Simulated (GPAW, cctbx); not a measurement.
# Bonding in Y3PbC as X-rays see it

Question: by how much does bonding change the X-ray structure factors of Y3PbC, how firmly does DFT give the change, and what does a routine refinement make of it?

The structure was built from the perovskite structure type, with a starting volume within about 10 % of a database entry's, and then relaxed; it need not be the stable form. All numbers below are calculated.

**1. Relax the structure**

The density hangs on the geometry, so cell and atoms are relaxed first, with the symmetry held. The cutoff is set higher than for the density because stress converges slowly with plane waves.

Settings: GPAW 26.7.0, PBE, 670 eV, 4×4×4 k-points, Fermi–Dirac width 0.1 eV, BFGS to 0.03 eV/Å.

```text
cell
1.0
     4.986415263    0.000000000    0.000000000
     0.000000000    4.986415263    0.000000000
     0.000000000    0.000000000    4.986415263
Pb C Y
1 1 3
Direct
0.000000000 0.000000000 0.000000000
0.500000000 0.500000000 0.500000000
0.000000000 0.500000000 0.500000000
0.500000000 0.000000000 0.500000000
0.500000000 0.500000000 0.000000000
```

```console
$ OMP_NUM_THREADS=1 mpirun -n 4 gpaw python run.py > gpaw.log
```

```text
BFGS:    0      -30.165010        0.489075
BFGS:    1      -30.174690        0.445452
BFGS:    2      -30.219396        0.025968
cell  4.9089 4.9089 4.9089  90.00 90.00 90.00
volume 118.292 A^3, largest force 0.000 eV/A, largest stress 0.18 GPa
```

After 2 steps the volume has changed by -4.6 % and the energy by -0.054 eV; the largest stress left is 0.18 GPa. It took 27 s on 4 cores of Intel(R) Xeon(R) CPU @ 2.60GHz (Ice Lake) (shared host), peak memory 0.89 GiB.

Relaxed structure: Pm-3m (no. 221), a = 4.9089 Å, b = 4.9089 Å, c = 4.9089 Å, α = 90.00°, β = 90.00°, γ = 90.00°.

| atom | mult. | x | y | z |
| --- | --- | --- | --- | --- |
| Pb1 | 1 | 0 | 0 | 0 |
| Y1 | 3 | 0 | 1/2 | 1/2 |
| C1 | 1 | 1/2 | 1/2 | 1/2 |

**2. Density and charge transfer**

X-rays see the whole electron density, so the PAW density is rebuilt with its core regions. Subtracting spherical free atoms from the same code cancels the cores and leaves the deformation density Δρ, the part due to bonding.

Settings: PBE, 550 eV, 5×5×5 k-points, Fermi–Dirac width 0.1 eV; primitive cell of 5 atoms.

```console
$ OMP_NUM_THREADS=1 mpirun -n 4 gpaw python run.py > gpaw.log
```

```text
|iter:   1|       0s |  -34.449940 | -0.04 |       |
|iter:   2|       1s |  -32.984177 | -1.43 | -1.08 |
|iter:   3|       1s |  -30.206216 | -0.37 | -1.14 |
...
|iter:   9|       5s |  -30.166865c| -6.33 | -4.09c|
|iter:  10|       5s |  -30.166864c| -6.92 | -4.68c|
|iter:  11|       6s |  -30.166865c| -7.67c| -5.03c|
```

```text
grid (54, 54, 54)  electrons 205.000  moved by bonding 1.176 e
deformation density beyond 0.5 A of the nuclei: max 0.089, min -0.043 e/A^3
atom        x       y       z   Voronoi charge  moment
Pb1    0.0000  0.0000  0.0000     -0.182       0.00
Y 2    0.0000  0.5000  0.5000      0.298       0.00
Y 3    0.5000  0.0000  0.5000      0.298       0.00
Y 4    0.5000  0.5000  0.0000      0.298       0.00
C 5    0.5000  0.5000  0.5000     -0.712       0.00
mean inner potential of superposed free atoms 21.037 V
total magnetic moment 0.000 muB
```

Deformation density in a plane through the shortest contact of the Y atom at the origin, in 0.01 e/Å³ (clipped at ±99); x from -1.6 to 4.1 Å, y from 2.4 down to -2.4 Å:

```text
  0   2   2   1   0   0   2   2   1   0  -2  -2  -1   0   2   2
  0   1   2   2   2   2   2   1   0  -1  -2  -2  -2   0   1   2
  0   0   0   0   0   0   0   0   0   0   0   0   0   0   0   0
  2   0  -1  -2  -2  -2  -2  -1   1   3   5   5   4   2   0  -1
  6   2  -2  -1   2   1  -2   0   4   8   9   9   8   6   2  -2
  8   3   0   0   .  -4   1   0   6   9   5   .   7   8   3   0
  9   4   2  -3   .   .   2   1   7   8   .   .   5   9   4   2
  8   3   0   0   .  -4   1   0   6   9   5   .   7   8   3   0
  6   2  -2  -1   2   1  -2   0   4   8   9   9   8   6   2  -2
  2   0  -1  -2  -2  -2  -2  -1   1   3   5   5   4   2   0  -1
  0   0   0   0   0   0   0   0   0   0   0   0   0   0   0   0
  0   1   2   2   2   2   2   1   0  -1  -2  -2  -2   0   1   2
  0   2   2   1   0   0   2   2   1   0  -2  -2  -1   0   2   2
```

Atoms in or within 0.15 Å of the plane: Y (0.0, 0.0), C (2.5, 0.0) Å. Dots mark points within about 0.45 Å of a nucleus; large values next to them are atomic features.

C gains most (-0.71 e) and Y loses most (+0.30 e), as electronegativity suggests. Such charges fall far short of formal ones, since overlapping free atoms already put density on their neighbours. Along the shortest contact from the Y atom at the map's origin, Y–C at 2.45 Å, Δρ is +0.04 e/Å³ at the midpoint and highest, +0.09, 1.65 Å from Y (points within 0.5 Å of a nucleus left out): little sits at the middle, as in a polar contact, whose build-up shifts to the more electronegative atom. Point values carry grid noise of about 0.01 e/Å³. The run needed 11 iterations, 12 s.

**3. Structure factors**

The Fourier components of Δρ, added to those of the free atoms, give the static X-ray structure factors; the Mott–Bethe relation turns them into the Fourier components V of the potential that fast electrons feel.

```text
static structure factors of the conventional cell: F in electrons, V (Mott-Bethe) in volts
   h  k  l      d  |F| table  |F| free   |F| DFT   change   |V| free  |V| DFT  change %
   0  1  0  4.9089    37.121    37.010    36.591   -0.419     0.009    0.382        -
   0  1  1  3.4711    45.371    45.273    45.794    0.521     1.740    1.497    -14.0
   1  1  1  2.8342   162.616   162.574   162.114   -0.460     9.470    9.613      1.5
   0  2  0  2.4545   164.184   164.102   164.132    0.030     9.547    9.540     -0.1
   0  2  1  2.1953    34.642    34.635    34.409   -0.226     0.442    0.484      9.6
   1  2  1  2.0041    39.992    39.999    39.831   -0.167     1.401    1.427      1.9
   0  2  2  1.7356   146.046   146.066   146.105    0.039     6.878    6.874     -0.1
   1  2  2  1.6363    32.570    32.535    32.596    0.061     0.463    0.457     -1.4
   0  3  0  1.6363    32.570    32.535    32.640    0.105     0.463    0.452     -2.4
   0  3  1  1.5523    36.785    36.758    36.690   -0.069     1.143    1.149      0.6
   1  3  1  1.4801   131.995   132.058   132.137    0.078     5.173    5.166     -0.1
   2  2  2  1.4171   133.788   133.871   133.857   -0.014     5.535    5.536      0.0
   0  3  2  1.3615    30.797    30.740    30.816    0.077     0.450    0.444     -1.2
   1  3  2  1.3120    34.432    34.390    34.400    0.010     0.974    0.974     -0.1
```

The largest X-ray change is +0.52 e on 011, 1.2 % of |F|. For electrons V goes as (Z − F)/g², so a change of F counts against Z − F, which is small at low angle and wherever the atoms' terms cancel: |V| of 011 moves by -14.0 % (1.74 to 1.50 V) against +1.2 % in |F|. The last three rows change by 0.08 e or less, against 0.52 e at the top: the effect is concentrated at low angle. The tabulated Hartree–Fock atoms differ from the free DFT atoms by up to 0.11 e, so the choice of reference atom matters too.

**4. How cheap can the run be?**

Cutoff and k-mesh: one is changed at a time, to find what the result needs.

```csv
run,ΔF 011 (e),ΔF 111 (e),ΔF 010 (e),q(C) (e),moved (e),time
550 eV 5×5×5,+0.521,-0.460,-0.419,-0.712,1.176,12 s
250 eV 5×5×5,+0.490,-0.434,-0.402,-0.685,1.210,7.5 s
350 eV 5×5×5,+0.515,-0.456,-0.417,-0.706,1.158,10 s
750 eV 5×5×5,+0.521,-0.460,-0.419,-0.709,1.174,15 s
550 eV 2×2×2,+0.521,-0.356,-0.457,-0.697,1.185,9.9 s
550 eV 3×3×3,+0.512,-0.454,-0.423,-0.706,1.165,9.8 s
150 eV 5×5×5 (unsound),+0.358,-0.347,-0.339,-0.586,1.321,5.6 s
```

Within 0.01 e of the base on all three: 550 eV 3×3×3, 350 eV 5×5×5 and 750 eV 5×5×5. The largest error, 0.104 e, comes with 550 eV 2×2×2. The run marked unsound (cutoff far too low) misses ΔF(011) by 0.163 e. Times are from shared hosts.

**5. Refining ordinary atoms against data with bonding**

Routine crystallography fits spherical atoms. To see the bias, intensities are simulated from tabulated atoms plus the DFT change ΔF, so that bonding alone can misfit (3910 reflections of the full sphere, merged to the counts below, to 0.5 Å, 1.5 % proportional noise plus counting noise, assumed isotropic U as listed, Δρ smeared by the mean U) and refined with cctbx over different ranges.

```
                    range  data      R1  GooF  U Pb1 (true 0.0028)  U Y1 (true 0.0037)  U C1 (true 0.0064)  largest shift (Å)  Δρ max, min (e/Å³)
                 all data   132  0.0019  1.04               0.0028              0.0037              0.0063             0.0000         0.16, -0.20
 low resolution, d > 0.84    38  0.0020  1.34               0.0027              0.0036              0.0057             0.0000         0.09, -0.08
     high order, d < 0.75    83  0.0018  0.90               0.0028              0.0037              0.0064             0.0000         0.13, -0.17
occupancies free, d > 0.7    57  0.0019  1.12               0.0028              0.0038              0.0071             0.0000         0.14, -0.13
```

With all data GooF is 1.04, diluted by the many high-angle data; the misfit shows at low resolution; the top residual peak, near noise level, lies 1.18 Å from C and 1.27 Å from Y, between them. No U is off by more than 3 s.u. at low resolution. Symmetry fixes every coordinate, so the shifts are zero by construction. With Pb1 held at 1 and the scale free, the other occupancies refine to Y1 1.001(0.001) and C1 1.031(0.015), within three s.u. of full.

**6. Answer**

Bonding moves 1.18 e in the primitive cell of Y3PbC and changes the structure factors of the conventional cell in the table above by at most 0.52 e (011, 1.2 %). The shortest bond, Y–C, has Δρ = +0.04 e/Å³ at its midpoint, low for a shared bond; with the charge transfer this is a polar contact. Within 0.01 e of the base on all three: 550 eV 3×3×3, 350 eV 5×5×5 and 750 eV 5×5×5. The largest error, 0.104 e, comes with 550 eV 2×2×2. With all data GooF is 1.04, diluted by the many high-angle data. Limits: static density, frozen cores, no spin–orbit coupling.

[Outputs are excerpts: Python notices, other lines and further rows are left out; steps that failed or that the build refused (PBEsol, TPSS) are not shown.]

[Logs are printed without paths, hosts, clocks, repeated set-up lines and the standing remarks that a program may print on its own settings, such as how far it seeks lower states.]
